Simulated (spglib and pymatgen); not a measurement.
```cif
data_F6K2Rh
_chemical_formula_sum 'K2 Rh1 F6'
_space_group_name_H-M_alt 'P-3m1'
_space_group_IT_number 164
_space_group_name_Hall '-P 3 2"'
_cell_length_a 5.69526
_cell_length_b 5.69526
_cell_length_c 4.60703
_cell_angle_alpha 90.000
_cell_angle_beta 90.000
_cell_angle_gamma 120.000
loop_
_atom_site_label
_atom_site_type_symbol
_atom_site_symmetry_multiplicity
_atom_site_Wyckoff_symbol
_atom_site_fract_x
_atom_site_fract_y
_atom_site_fract_z
_atom_site_occupancy
K1 K 2 d 0.66667 0.33333 0.28796 1
Rh1 Rh 1 a 0.00000 0.00000 0.00000 1
F1 F 6 i 0.16289 0.32578 0.22949 1
```

**Question.** Decompose the zone-centre vibrations into irreducible representations and say which are IR or Raman active.

**Answer.** Point group -3m, 9 atoms in the primitive cell, 27 modes. Γ = 3A1g + A2g + 4Eg + A1u + 4A2u + 5Eu. Acoustic: A2u + Eu. IR active: 3A2u + 4Eu. Raman active: 3A1g + 4Eg. Silent: A2g + A1u. (Labels as in phonopy's character tables, standard setting.)

**Question.** Which tensor components does the point group allow?

**Answer.** 
```
Quantity                                                                                              Result
------------------------  ----------------------------------------------------------------------------------
Point group                                                                                              -3m
Centre of inversion                                                                                      yes
Chiral (Sohncke) group                                                                                    no
Spontaneous polarisation                                                                           forbidden
Dielectric tensor                                                      2 independent; non-zero ε11, ε22, ε33
Piezoelectric tensor                                                                                all zero
Elastic tensor            6 independent; non-zero C11, C12, C13, C14, C22, C23, C24, C33, C44, C55, C56, C66
```

(Cartesian frame: a along x, b in the xy plane; Voigt indices.)

Coordinates from mp-8018 of the Materials Project (computed, not measured). (spglib and pymatgen; tolerance 0.01 Å.)
